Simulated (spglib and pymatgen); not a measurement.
## NdAgAs2 in P4/nmm

Space group P4/nmm, origin choice 1 (No. 129); a = 4.031 Å, b = 4.031 Å, c = 10.704 Å, α = 90.00°, β = 90.00°, γ = 90.00°

```json
[
 {"atom": "Nd", "site": "2c", "symmetry": "4mm", "x": "0.0000", "y": "0.5000", "z": "0.2724"},
 {"atom": "Ag", "site": "2a", "symmetry": "-4m2", "x": "0.0000", "y": "0.0000", "z": "0.0000"},
 {"atom": "As", "site": "2c", "symmetry": "4mm", "x": "0.5000", "y": "0.0000", "z": "0.1756"},
 {"atom": "As", "site": "2b", "symmetry": "-4m2", "x": "0.5000", "y": "0.5000", "z": "0.5000"}
]
```

Describe the stacking of atomic layers parallel to (110) and the surface mesh of an ideal cut.

Surface mesh 5.701 Å × 10.704 Å, angle 90.0°, area 61.02 Å². The stacking repeats (up to a lateral shift) every 2.850 Å. Layers (atoms within 0.1 Å grouped), per mesh:

```json
[
 {"layer": "1", "height (Å)": "0.00", "atoms": "As2 Nd2", "gap to next (Å)": "1.43"},
 {"layer": "2", "height (Å)": "1.43", "atoms": "Ag2 As2", "gap to next (Å)": "1.43"}
]
```

The structure is the DFT-relaxed one (GGA, GGA+U or r2SCAN) of Materials Project entry mp-10816. Analysis: spglib and pymatgen, 0.01 Å.
